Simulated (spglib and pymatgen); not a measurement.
Space group Pnma (No. 62); a = 6.4359 Å, b = 4.0704 Å, c = 7.4223 Å, α = β = γ = 90.00°

```csv
atom,site,symmetry,x,y,z
Zr,4c,.m.,0.0092,0.2500,0.1852
Si,4c,.m.,0.2100,0.7500,0.3790
Os,4c,.m.,0.1624,0.2500,0.5586
```

Question: List the strongest reflections for neutron radiation (λ = 1.5401 Å).

Answer: Simulated powder pattern, neutron, λ = 1.5401 Å (kinematic, ideal powder, no thermal factors, coherent scattering alone; the 30 strongest lines at most, above 1 %, up to 2θ = 90°):

| 2θ (°) | d (Å) | I/Imax (%) | hkl |
|---|---|---|---|
| 28.57 | 3.121 | 42 | (111) |
| 35.52 | 2.524 | 33 | (210) |
| 35.54 | 2.523 | 95 | (112) |
| 36.93 | 2.431 | 33 | (202) |
| 37.59 | 2.390 | 100 | (211) |
| 38.96 | 2.309 | 30 | (103) |
| 42.72 | 2.114 | 79 | (013) |
| 43.30 | 2.087 | 27 | (212) |
| 43.88 | 2.061 | 71 | (301) |
| 44.47 | 2.035 | 77 | (020) |
| 45.09 | 2.009 | 32 | (113) |
| 59.13 | 1.561 | 30 | (222) |
| 60.57 | 1.527 | 28 | (123) |
| 63.33 | 1.467 | 18 | (411) |
| 64.25 | 1.448 | 77 | (321) |
| 66.08 | 1.412 | 18 | (223) |
| 67.03 | 1.395 | 20 | (015) |
| 67.41 | 1.388 | 18 | (412) |
| 69.68 | 1.348 | 18 | (205) |
| 70.09 | 1.341 | 21 | (124) |
| 70.96 | 1.327 | 99 | (314) |
| 76.05 | 1.250 | 28 | (132) |
| 77.31 | 1.233 | 32 | (231) |
| 78.67 | 1.215 | 18 | (106) |
| 78.98 | 1.211 | 33 | (511) |
| 80.24 | 1.195 | 23 | (422) |
| 80.68 | 1.190 | 30 | (033) |
| 81.56 | 1.179 | 20 | (125) |
| 82.73 | 1.165 | 35 | (512) |
| 86.51 | 1.124 | 29 | (225) |

The structure is the DFT-relaxed one (GGA, GGA+U or r2SCAN) of Materials Project entry mp-1103293. Analysis: spglib and pymatgen, 0.01 Å.
